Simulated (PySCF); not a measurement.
Computed IR spectrum (relative IR intensity) of a molecule C₄H₆ClF. The structure is a stationary point at ωB97X-D3(BJ)/def2-SVP. The values are those of a single conformer. Calculation: ωB97X-D3(BJ)/def2-SVP (PySCF 2.14.0). Frequencies are harmonic and unscaled.

Lines under 2 % of the strongest are left out, and lines within 2 cm⁻¹ are merged.

ν (cm⁻¹): 80 (w), 225 (vw), 232 (vw), 421 (w), 464 (vw), 595 (m), 727 (m), 756 (m), 861 (m), 944 (s), 949 (m), 1075 (m), 1132 (vs), 1148 (vs), 1359 (w), 1377 (vw), 1407 (m), 1412 (s), 1470 (w), 1480 (w), 1764 (s), 3083 (m), 3087 (m), 3185 (m), 3197 (w), 3199 (vw) (against the strongest line: vs over 80 %, s over 45 %, m over 15 %, w over 4 %, vw less)

### Question
Identify the compound among the candidates.
A) C/C(F)=C(\C)Cl
B) C=C(Cl)[C@H](C)F
C) C[C@H]1C[C@]1(F)Cl
D) CC/C(F)=C/Cl

### Answer
B, C=C(Cl)[C@H](C)F
